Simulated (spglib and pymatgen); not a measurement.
Space group Amm2 (No. 38); a = 4.0479 Å, b = 3.9834 Å, c = 21.4095 Å, α = β = γ = 90.00°

```tsv
atom	site	symmetry	x	y	z
Er	2b	mm2	0.5000	0.5000	0.2721
Er	2b	mm2	0.5000	0.5000	0.6087
Co	2a	mm2	0.0000	0.0000	0.5500
Ge	2b	mm2	0.5000	0.5000	0.9946
Ge	2b	mm2	0.5000	0.5000	0.8774
Ge	2a	mm2	0.0000	0.0000	0.9939
Ge	2a	mm2	0.0000	0.0000	0.8758
Ge	2a	mm2	0.0000	0.0000	0.6564
Ge	2a	mm2	0.0000	0.0000	0.2313
```

Question: Describe the stacking of atomic layers parallel to (001) and the surface mesh of an ideal cut.

Answer: Surface mesh 3.983 Å × 4.048 Å, angle 90.0°, area 16.12 Å². The stacking repeats (up to a lateral shift) every 10.705 Å. Layers (atoms within 0.1 Å grouped), per mesh:

| layer | height (Å) | atoms | gap to next (Å) |
|---|---|---|---|
| 1 | 0.01 | Ge2 | 1.19 |
| 2 | 1.20 | Co | 1.26 |
| 3 | 2.46 | Er | 1.02 |
| 4 | 3.48 | Ge | 1.60 |
| 5 | 5.08 | Ge | 0.87 |
| 6 | 5.96 | Er | 2.24 |
| 7 | 8.19 | Ge2 | 2.52 |

The structure is the DFT-relaxed one (GGA, GGA+U or r2SCAN) of Materials Project entry mp-1206398. By spglib and pymatgen, symprec 0.01 Å.
